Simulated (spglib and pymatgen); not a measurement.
## Hf9FeRe4 structure problem

This cell was written in a non-standard basis with a shifted origin.

```
Hf9FeRe4
1.0
   -5.25989    -4.36193    -4.91298
   -1.11032     5.88158    10.38379
    6.75769     9.78365    -1.50419
Fe Hf Re
2 18 8
Direct
  0.37801   0.21334   0.28889
  0.87801   0.88000   0.62223
  0.49837   0.08679   0.03580
  0.46762   0.14605   0.75525
  0.08654   0.14605   0.75525
  0.25765   0.46643   0.41544
  0.16948   0.94729   0.15587
  0.99837   0.62691   0.49568
  0.18747   0.34636   0.15587
  0.75765   0.00655   0.87532
  0.78840   0.94729   0.15587
  0.58654   0.34636   0.55494
  0.68747   0.74698   0.75525
  0.06855   0.74698   0.75525
  0.28840   0.74698   0.35618
  0.66948   0.74698   0.35618
  0.56855   0.34636   0.15587
  0.87801   0.08679   0.41544
  0.96762   0.34636   0.55494
  0.37801   0.00655   0.49568
  0.62801   0.54667   0.95556
  0.54516   0.43572   0.73366
  0.21086   0.76857   0.06651
  0.37801   0.65762   0.84461
  0.87801   0.43572   0.06651
  0.71086   0.65762   0.17746
  0.04516   0.32477   0.84461
  0.12801   0.54667   0.95556
```

**Question.** What is the symmetry of this crystal? Give space group, standard cell and sites.

**Answer.** Hexagonal, point group 6/mmm, Pearson symbol hP28; the primitive cell holds 28 atoms. Sites, in one of the equivalent choices of origin:

Space group P6₃/mmc (No. 194); a = b = 8.5334 Å, c = 8.4161 Å, α = β = 90.00°, γ = 120.00°

| atom | site | symmetry | x | y | z |
|---|---|---|---|---|---|
| Hf | 12k | .m. | 0.2003 | 0.4006 | 0.0595 |
| Hf | 6h | mm2 | 0.5401 | 0.0802 | 0.2500 |
| Fe | 2c | -6m2 | 0.3333 | 0.6667 | 0.2500 |
| Re | 6h | mm2 | 0.2219 | 0.1109 | 0.2500 |
| Re | 2a | -3m. | 0.0000 | 0.0000 | 0.0000 |

The structure is the DFT-relaxed one (GGA, GGA+U or r2SCAN) of Materials Project entry mp-1194204. Worked out with spglib and pymatgen to 0.01 Å.
